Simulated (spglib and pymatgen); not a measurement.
Simulated powder pattern, Cu Kα1, λ = 1.54056 Å (kinematic, ideal powder, no thermal factors, no anomalous dispersion; the 14 strongest lines at most, above 1 %, up to 2θ = 90°):

```csv
2θ (°),I/Imax (%)
9.16,22
18.39,23
24.15,15
33.29,100
33.64,35
33.88,36
47.09,24
48.49,52
48.91,11
59.11,9.9
59.26,10
59.94,20
60.24,17
69.90,21
```

Pick the candidate that matches the pattern.
(A) TiFeO3, P-1 (No. 2), a = 5.1308 Å, b = 5.1394 Å, c = 5.5542 Å, α = 91.59°, β = 115.58°, γ = 119.41°
(B) CaTiO3, Cmcm (No. 63), a = 7.6126 Å, b = 7.6928 Å, c = 7.6851 Å, α = β = γ = 90.00°
(C) Ca3Fe2O7, Cmc2₁ (No. 36), a = 19.2841 Å, b = 5.3238 Å, c = 5.2872 Å, α = β = γ = 90.00°
(D) Fe2TeO6, P4₂/mnm (No. 136), a = b = 4.4148 Å, c = 8.9474 Å, α = β = γ = 90.00°

C, Ca3Fe2O7, Cmc2₁ (No. 36), a = 19.2841 Å, b = 5.3238 Å, c = 5.2872 Å, α = β = γ = 90.00°

Other candidates: TiFeO3, DFT-relaxed, Materials Project mp-1277107; Fe2TeO6, DFT-relaxed, Materials Project mp-21437; CaTiO3, DFT-relaxed, Materials Project mp-1205364.

The structure is the DFT-relaxed one (GGA, GGA+U or r2SCAN) of Materials Project entry mp-1324016. Worked out with spglib and pymatgen to 0.01 Å.
